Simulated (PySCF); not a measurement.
Ligand exchange on a metal centre used in film growth or etching (Ti Br-H). Gas-phase values, no solvent.

Method: B3LYP-D3(BJ)/def2-TZVP // TPSS-D3(BJ)/def2-SVP (PySCF). B3LYP has the VWN-RPA correlation part, as in Gaussian. 

```json
[
 {"species": "0 of 4 Br replaced by H ([Ti(Br)4])", "charge on the central atom (Mulliken) (e)": "0.95", "LUMO (eV)": "-3.98"},
 {"species": "1 of 4 Br replaced by H ([Ti(Br)3(H)])", "charge on the central atom (Mulliken) (e)": "0.88", "LUMO (eV)": "-3.76"},
 {"species": "2 of 4 Br replaced by H", "charge on the central atom (Mulliken) (e)": "0.80", "LUMO (eV)": "-3.67"},
 {"species": "3 of 4 Br replaced by H ([Ti(Br)(H)3])", "charge on the central atom (Mulliken) (e)": "0.71", "LUMO (eV)": "-3.42"},
 {"species": "4 of 4 Br replaced by H ([Ti(H)4])", "charge on the central atom (Mulliken) (e)": "0.61", "LUMO (eV)": "-3.23"}
]
```
